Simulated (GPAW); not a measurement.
# 1 ML Fe on Cu(001), 2 substrate layers: anisotropy with GPAW

One collinear state of 1 ML Fe on Cu(001), 2 substrate layers is converged, and its anisotropy computed from it.

Calculated with GPAW 26.7.0; LDA; plane waves with GPAW's PAW setups, scalar-relativistic.

Report form: the programs' logs are mostly left out.

**1. The structure**

The cell holds 3 atoms: 2 Cu and 1 Fe. Cell: a = 2.556 Å, b = 2.556 Å, c = 17.589 Å, α = 90.0°, β = 90.0°, γ = 90.0°. pseudomorphic film on the substrate's lattice, hard-sphere layer spacings, unrelaxed, 14 A of vacuum. Vacuum lies along c.

**2. The magnetic state**

All later steps read the density of this run.

order1.py reads:

```python
import json
import numpy as np
from ase import Atoms
from ase.parallel import paropen, parprint
from gpaw import GPAW

atoms = Atoms(['Cu', 'Cu', 'Fe'],
    cell=[[2.556191, 0.0, 0.0],
         [0.0, 2.556191, 0.0],
         [0.0, 0.0, 17.589317]],
    scaled_positions=[[0.0, 0.0, 0.397969],
         [0.5, 0.5, 0.50073],
         [0.0, 0.0, 0.602031]],
    pbc=True,
    magmoms=[0.0, 0.0, 2.8])
atoms.calc = GPAW(mode={'name': 'pw', 'ecut': 550},
    xc='LDA',
    kpts={'size': (10, 10, 1), 'gamma': True},
    occupations={'name': 'fermi-dirac', 'width': 0.1},
    convergence={'density': 1e-05, 'energy': 1e-05},
    maxiter=200,
    symmetry={'tolerance': 1e-4},
    txt='order1.txt')
e = atoms.get_potential_energy(force_consistent=True)
res = {'free_energy': e, 'energy_sigma0': atoms.get_potential_energy(), 'fermi_energy': atoms.calc.get_fermi_level()}
res['moments'] = atoms.get_magnetic_moments().tolist()
res['total'] = atoms.get_magnetic_moment()
parprint('site moments (muB):', np.round(res['moments'], 3))
parprint(f"total moment: {res['total']:.3f} muB")
parprint(f'free energy: {e:.6f} eV')
atoms.calc.write('order1.gpw')
with paropen('results.json', 'w') as f:
    json.dump(res, f)
```

On the command line:

```console
$ OMP_NUM_THREADS=1 mpirun -n 2 gpaw python order1.py > order1.log
```

Elapsed: 37 s, on 2 MPI ranks of Arm Neoverse V2, shared host; peak memory 0.46 GiB.

Spin moment in the augmentation sphere by atom:

```tsv
atom	spin moment in the augmentation sphere (μB)
Cu1	-0.02
Cu2	0.06
Fe3	2.70
```

Read from the output:

| Property | Result |
| --- | --- |
| magnetization | 2.847 μB |
| final state | ferromagnetic |

After 21 cycles the largest moment stands at 2.70 μB.

**3. More states at fixed density**

The steps that follow sum over empty states, which the ground-state run does not converge; 35 states a spin are converged here at the frozen density and written with their wave functions.

It starts from the saved density of the lowest of the states tried.

nscf.py reads:

```python
from gpaw import GPAW

calc = GPAW('order1.gpw').fixed_density(
    kpts={'size': (10, 10, 1), 'gamma': True},
    nbands=39,
    convergence={'bands': 35, 'eigenstates': 1e-9},
    eigensolver='ppcg',
    parallel={'domain': 1},
    txt='nscf.txt')
calc.write('nscf.gpw', mode='all')
```

On the command line:

```console
$ OMP_NUM_THREADS=1 mpirun -n 2 gpaw python nscf.py > nscf.log
```

Wall time 69 s (2 MPI ranks); peak memory 0.54 GiB; 2.3 min of CPU time.

**4. Magnetocrystalline anisotropy**

Spin–orbit coupling is added in the basis of the saved states for each direction of the moments. The change in the band energy is the anisotropy energy, with no new self-consistent run.

anisotropy.py reads:

```python
import json
import numpy as np
from ase.parallel import paropen, parprint
from gpaw import GPAW
from gpaw.spinorbit import soc_eigenstates

calc = GPAW('nscf.gpw')
angles = [[0.0, 0.0], [90.0, 0.0], [90.0, 90.0], [15.0, 0.0], [30.0, 0.0], [45.0, 0.0], [60.0, 0.0], [75.0, 0.0]]  # theta, phi in degrees
res = {'rows': []}
for scale in [1.0]:
    e0 = None
    for theta, phi in angles:
        soc = soc_eigenstates(calc, n2=35, scale=scale, theta=theta, phi=phi)
        e = soc.calculate_band_energy()
        e0 = e if e0 is None else e0
        orbital = soc.get_orbital_magnetic_moments()
        res['rows'].append([scale, theta, phi, 1000 * (e - e0), orbital.tolist()])
        parprint(f'scale {scale} theta {theta:6.1f} phi {phi:6.1f}  dE = {1000 * (e - e0):9.4f} meV  |L| =', np.round(np.linalg.norm(orbital, axis=1), 4))
with paropen('results.json', 'w') as f:
    json.dump(res, f)
```

On the command line:

```console
$ OMP_NUM_THREADS=1 mpirun -n 2 gpaw python anisotropy.py > anisotropy.log
```

Elapsed: 4.3 s, on 2 MPI ranks; peak memory 0.45 GiB.

Directions, in the order of the table: the normal; the first cell vector; the in-plane normal to it; 0.17 of the way from the normal to the first cell vector; 0.33 of the way from the normal to the first cell vector; 0.50 of the way from the normal to the first cell vector; 0.67 of the way from the normal to the first cell vector; 0.83 of the way from the normal to the first cell vector.

Theta from the Cartesian z axis, phi from x; spin up lies along the direction. Anisotropy, by row:

```tsv
spin-orbit scale	theta (degrees)	phi (degrees)	band energy less the first direction's (meV a cell)	orbital moment of atom 3 along the direction (μB)	sum of orbital moments along the direction (μB a cell)
1	0	0	0	0.08654	0.09056
1	90	0	0.3149	0.09036	0.0941
1	90	90	0.3149	0.09036	0.0941
1	15	0	0.02129	0.08678	0.09079
1	30	0	0.0793	0.08747	0.09143
1	45	0	0.1582	0.08842	0.09231
1	60	0	0.2367	0.08938	0.09319
1	75	0	0.294	0.09009	0.09385
```

**5. Summary of results**

```
state                              : ferromagnetic
largest site moment                : 2.70 μB
spread of the directions' energies : 0.315 meV a cell
easiest direction tried            : the normal
```

In words: About the ferromagnetic state the directions differ by 0.315 meV a cell, with the normal easiest. The anisotropy comes from the force theorem at a frozen potential; it needs a check on a finer mesh, and shape anisotropy is not in it.

[Logs and program files are shortened in this print: banners, set-up blocks, solver, clock and traceback lines can be left out without a mark of their own.]

[Logs are printed without paths, hosts, clocks, repeated set-up lines and the standing remarks that a program may print on its own settings, such as how far it seeks lower states.]

[Hosts, paths, dates, database ids (printed as entryN), source tags and the programs' standing remarks are cut or masked in the printed files.]

[Where a cell is said to come from a database of computed structures, the database is the Materials Project.]
